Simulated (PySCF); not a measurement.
Gas-phase reaction: 3 GeHF3 = 2 GeF2 + GeH3F + 4 F

Computed with PySCF and rigid-rotor harmonic-oscillator thermochemistry at 1 bar. † marks an energy on the PBE0/def2-TZVP geometry and frequencies. CCSD(T) freezes the core. Open shells (unrestricted): F (multiplicity 2, electronic degeneracy 6); the rest are closed-shell singlets. Spin-orbit splitting is ignored; it lowers the true energy and changes the entropy of F. Ge: all electrons, no relativistic terms. GeHF3: computed as isolated molecules; such fragments, hydroxides, amides, oligomers or adducts are transient or little studied in the gas. CCSD(T) isn't extrapolated to the basis-set limit; its ΔH°(298 K) is 1616.8 kJ in def2-SVP and 1709.3 kJ in def2-TZVPP. The harmonic model lacks anharmonicity and excited electronic states, which grow with temperature; levels with a mode under 35 cm⁻¹ are left out.

ΔH° and ΔS° at 298 K: CCSD(T)/def2-SVP† 1617 kJ, 552 J/K; HF/def2-TZVP† 1238 kJ, 552 J/K; PBE/def2-TZVP† 1712 kJ, 552 J/K.

Question: With the heat capacities included, give log10 K (1 bar) at 500, 600, 800, 1800, 2500 K from CCSD(T)/def2-SVP†, HF/def2-TZVP†, PBE/def2-TZVP†.

Answer: 
```csv
T (K),CCSD(T)/def2-SVP†,HF/def2-TZVP†,PBE/def2-TZVP†
500,-140.0,-100.4,-150.0
600,-111.9,-78.8,-120.2
800,-76.7,-51.9,-82.9
1800,-18.2,-7.2,-21.0
2500,-5.2,2.7,-7.2
```
